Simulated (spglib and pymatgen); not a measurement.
## GdTl structure problem

GdTl is modelled in the cubic space group Pm-3m (No. 221), the CsCl type structure, Pearson symbol cP2. Lattice parameters: a = 3.814 Å, b = 3.814 Å, c = 3.814 Å, α = 90.00°, β = 90.00°, γ = 90.00°. Gd on 1a sees 8 Tl at 3.303 Å and 6 Gd at 3.814 Å. Tl on 1b is coordinated by 8 Gd at 3.303 Å and 6 Tl at 3.814 Å. (Neighbours: up to the widest gap in distance over summed covalent radii, below 1.35, at either atom.)

### Question
List the strongest reflections for Fe Kα radiation (λ = 1.93735 Å).

### Answer
Simulated powder pattern, Fe Kα, λ = 1.93735 Å (kinematic, ideal powder, no thermal factors, no anomalous dispersion; the 30 strongest lines at most, above 1 %, up to 2θ = 90°):

```csv
2θ (°),d (Å),I/Imax (%),hkl
29.43,3.814,2.1,(100)
42.10,2.697,100,(110)
61.06,1.907,18,(200)
76.95,1.557,38,(211)
```

Coordinates from mp-19966 of the Materials Project (computed, not measured). (spglib and pymatgen; tolerance 0.01 Å.)
